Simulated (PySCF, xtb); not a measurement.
B(All)(Cl)(H) (C3H6BCl), SMILES C=CCBCl.

GFN2-xTB (xtb) at its own geometry gives an orbital gap of 3.69 eV and a dipole moment of 1.18 D.

Geometry optimised at ωB97X-D3(BJ)/def2-SVP. The values are those of a single conformer.

Problem. What does PBE/def2-TZVP in PySCF give? (An estimate is asked for; the answer gives what the named calculation found.)

Solution. gap 3.92 eV (levels -6.26 and -2.34 eV), dipole 0.90 D.
